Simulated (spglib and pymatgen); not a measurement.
```cif
data_Mn16O56Sm16
_chemical_formula_sum 'Sm16 Mn16 O56'
_space_group_name_H-M_alt 'Fd-3m :1'
_space_group_IT_number 227
_space_group_name_Hall 'F 4d 2 3 -1d'
_cell_length_a 10.05575
_cell_length_b 10.05575
_cell_length_c 10.05575
_cell_angle_alpha 90.000
_cell_angle_beta 90.000
_cell_angle_gamma 90.000
loop_
_atom_site_label
_atom_site_type_symbol
_atom_site_symmetry_multiplicity
_atom_site_Wyckoff_symbol
_atom_site_fract_x
_atom_site_fract_y
_atom_site_fract_z
_atom_site_occupancy
Sm1 Sm 16 d 0.62500 0.62500 0.62500 1
Mn1 Mn 16 c 0.12500 0.12500 0.12500 1
O1 O 48 f 0.00000 0.00000 0.19987 1
O2 O 8 b 0.50000 0.50000 0.50000 1
```

Q: Describe the stacking of atomic layers parallel to (110) and the surface mesh of an ideal cut.

A: Surface mesh 7.110 Å × 10.056 Å, angle 90.0°, area 71.50 Å². The stacking repeats (up to a lateral shift) every 3.555 Å. Layers (atoms within 0.1 Å grouped), per mesh:

```
layer  height (Å)       atoms  formal charge  gap to next (Å)
-----  ----------  ----------  -------------  ---------------
1            0.00          O4             -8             0.36
2            0.36     Mn2 Sm2            +14             0.36
3            0.71          O4             -8             1.42
4            2.13  O6 Mn2 Sm2             +2             1.42
```

With formal charges Sm +3, Mn +4, O -2: every repeat unit of whole layers carries a dipole, Tasker type III (polar); the ideal cut needs charge compensation.

The structure is the DFT-relaxed one (GGA, GGA+U or r2SCAN) of Materials Project entry mp-756215. By spglib and pymatgen, symprec 0.01 Å.
